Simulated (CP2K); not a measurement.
Input and output of a self-consistent single point for ZnF2 (P4_2/mnm, 6 atoms in the cell) (CP2K).

Level of theory: CP2K with PBEsol, GPW, DZVP-MOLOPT-SR-GTH basis, GTH-PBE potentials (GTH_POTENTIALS).

```xyz
6
Lattice="4.7693 0.0000 0.0000 0.0000 4.7693 0.0000 0.0000 0.0000 3.1771" Properties=species:S:1:pos:R:3 pbc="T T T"
Zn     2.3846     2.3846     1.5885
Zn     0.0000     0.0000     0.0000
F      3.3235     3.3235     0.0000
F      1.4458     1.4458     0.0000
F      3.8304     0.9389     1.5885
F      0.9389     3.8304     1.5885
```

Reference input (self-consistent single point, DFT PBE, GPW, DZVP-MOLOPT-SR-GTH basis, GTH-PBE potentials (GTH_POTENTIALS)): CUTOFF = 600 Ry; REL_CUTOFF = 40 Ry; SMEAR/METHOD = FERMI_DIRAC; ELECTRONIC_TEMPERATURE = 232.09 K; KPOINTS/SCHEME = MONKHORST-PACK 5 5 7; XC_FUNCTIONAL = PBE; Zn/BASIS_SET = DZVP-MOLOPT-SR-GTH; Zn/POTENTIAL = GTH-PBE-q12; F/BASIS_SET = DZVP-MOLOPT-SR-GTH; F/POTENTIAL = GTH-PBE-q7; METHOD = GPW; EPS_DEFAULT = 1e-10. This run's input differs from it in these lines:

```diff
@@ -43,3 +43,6 @@
     &XC
-      &XC_FUNCTIONAL PBE
+      &XC_FUNCTIONAL
+        &PBE
+          PARAMETRIZATION PBESOL
+        &END PBE
       &END XC_FUNCTIONAL
```

Output, abridged:

```
 SCF WAVEFUNCTION OPTIMIZATION

  Step     Update method      Time    Convergence         Total energy    Change
     1 NoMix/Diag. 0.20E+00      -     1.84876202      -217.6309926192 -2.18E+02
     2 Broy./Diag. 0.20E+00      -     0.03170000      -212.4406149498  5.19E+00
     3 Broy./Diag. 0.20E+00      -     0.05213358      -215.6276520377 -3.19E+00
     4 Broy./Diag. 0.20E+00      -     0.00888251      -217.8822268296 -2.25E+00
     5 Broy./Diag. 0.20E+00      -     0.01843889      -217.4140977813  4.68E-01
     6 Broy./Diag. 0.20E+00      -     0.00134977      -217.6655584272 -2.51E-01
   [... 5 lines left out ...]
    12 Broy./Diag. 0.20E+00      -     0.00001562      -217.6192614308 -3.20E-04
    13 Broy./Diag. 0.20E+00      -     0.00000459      -217.6192413861  2.00E-05
    14 Broy./Diag. 0.20E+00      -     0.00000238      -217.6192654156 -2.40E-05
    15 Broy./Diag. 0.20E+00      -     0.00000087      -217.6192714639 -6.05E-06
  *** SCF run converged in    15 steps ***

  Overlap energy of the core charge distribution:               0.00000000052178
  Self energy of the core charge distribution:               -416.55031918528852
  Core Hamiltonian energy:                                    123.44208265083019
  Hartree energy:                                             111.67144335717303
  Exchange-correlation energy:                                -36.18247828710204
  Electronic entropic energy:                                  -0.00000000000000
  Fermi energy:                                                 0.10548193336089

  Total energy:                                              -217.61927146386560
  Total energy (extrapolated to T->0):                       -217.61927146386560

   [... lines left out ...]

 STRESS| Analytical stress tensor [bar]
 STRESS|                        x                   y                   z
 STRESS|      x       -2.64036304532E+04  -9.33099078426E-01  -5.42899269957E-05
 STRESS|      y       -9.33099078426E-01  -2.64036304530E+04  -5.42939448520E-05
 STRESS|      z       -5.42899269957E-05  -5.42939448520E-05  -3.12884163012E+04
 STRESS| 1/3 Trace                                            -2.80318924025E+04
```

The run converged in 15 iterations. Against the reference run the pressure goes from 2.05 to -2.80 GPa, the largest force goes from 0.317 to 0.264 eV/Å and the gap on the mesh goes from 3.459 to 3.188 eV.

The starting cell comes from a database of computed structures (which also holds hypothetical and non-ambient phases and stackings), without a prior relaxation at this level. Its lattice was rescaled by a random factor within 2.5 % of one. Values carry the incompleteness of an atom-centred basis. The potentials were made for another functional than the one used.
